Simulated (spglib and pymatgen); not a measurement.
Space group Pbam (No. 55); a = 5.926 Å, b = 11.488 Å, c = 3.533 Å, α = β = γ = 90.00°

| atom | site | symmetry | x | y | z |
|---|---|---|---|---|---|
| Er | 4h | ..m | 0.1315 | 0.1488 | 0.5000 |
| B | 4g | ..m | 0.2909 | 0.3129 | 0.0000 |
| B | 4g | ..m | 0.3640 | 0.4694 | 0.0000 |
| B | 4g | ..m | 0.4779 | 0.1928 | 0.0000 |
| B | 4g | ..m | 0.3875 | 0.0471 | 0.0000 |
| Rh | 4h | ..m | 0.1425 | 0.4052 | 0.5000 |

Compute the powder pattern for Cu Kα1 radiation (λ = 1.54056 Å).

Simulated powder pattern, Cu Kα1, λ = 1.54056 Å (kinematic, ideal powder, no thermal factors, no anomalous dispersion; the 30 strongest lines at most, above 1 %, up to 2θ = 90°):

| 2θ (°) | d (Å) | I/Imax (%) | hkl |
|---|---|---|---|
| 25.19 | 3.533 | 100 | (001) |
| 27.71 | 3.216 | 21 | (130) |
| 31.11 | 2.872 | 44 | (040) |
| 31.15 | 2.869 | 70 | (210) |
| 34.68 | 2.584 | 22 | (140) |
| 37.80 | 2.378 | 24 | (131) |
| 38.38 | 2.343 | 26 | (230) |
| 40.44 | 2.228 | 52 | (041) |
| 40.47 | 2.227 | 84 | (211) |
| 43.34 | 2.086 | 30 | (141) |
| 46.47 | 1.953 | 37 | (231) |
| 50.21 | 1.816 | 15 | (250) |
| 51.71 | 1.766 | 23 | (002) |
| 56.98 | 1.615 | 15 | (251) |
| 58.29 | 1.582 | 8.0 | (170) |
| 61.59 | 1.505 | 13 | (042) |
| 61.61 | 1.504 | 20 | (212) |
| 62.66 | 1.481 | 9.8 | (400) |
| 63.77 | 1.458 | 7.6 | (142) |
| 64.50 | 1.444 | 9.8 | (171) |
| 66.20 | 1.410 | 10 | (232) |
| 67.00 | 1.396 | 8.6 | (180) |
| 68.64 | 1.366 | 14 | (401) |
| 71.62 | 1.317 | 7.5 | (440) |
| 72.80 | 1.298 | 14 | (181) |
| 74.95 | 1.266 | 8.9 | (252) |
| 77.27 | 1.234 | 14 | (441) |
| 80.78 | 1.189 | 8.8 | (371) |
| 85.48 | 1.135 | 8.4 | (402) |
| 89.41 | 1.095 | 8.3 | (182) |

Coordinates from mp-13342 of the Materials Project (computed, not measured). Worked out with spglib and pymatgen to 0.01 Å.
